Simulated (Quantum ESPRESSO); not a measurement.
# Voltage at the next charge: 2H-TaOS, 1 layer against an electrode

How the rows were computed: Quantum ESPRESSO 7.5, PBE, GBRV ultrasoft; ESM with bc3, a metal electrode 6.17 Å above the top atoms; cell area 8.597 Å²; ions fixed. V is the potential energy of an electron at the electrode over the slab's Fermi level, divided by e, so that it equals the work function at zero charge; positive charge removes electrons.

| charge (e a cell) | V (V) |
| --- | --- |
| 0 | 5.969 |
| 0.0132 | 7.532 |
| 0.0263 | 9.088 |

**Question.** What is V at a charge of 0.0526 e, and what capacitance do the rows imply?

By hand: The last two rows give dV/dq = (9.088 − 7.532)/(0.0263 − 0.0132) = 118.8 V/e, so C = 1602/(8.597 × 118.8) = 1.57 µF/cm², an effective gap of 8.854/1.57 = 5.64 Å. At constant C, V = 9.088 + 118.8 × 0.0263 = 12.21 V.

**The withheld run.** V = 12.222 V; the estimate misses by −0.01 V, 0.3 % of the step. Over the three intervals C goes 1.57, 1.57 and 1.56 µF/cm².

**Limits.** Vacuum fills the gap; a dielectric or electrolyte would change C. The slab is thin.

Measured cost of this study's runs, whether or not they are used above (Quantum ESPRESSO's pw.x, SCF, PBE, TaSO, 3 atoms, k-mesh 36×36×1, cutoff 40 Ry): 4 runs, 1.7 to 2.3 min each, on 4 MPI ranks of Arm Neoverse V2, shared host.
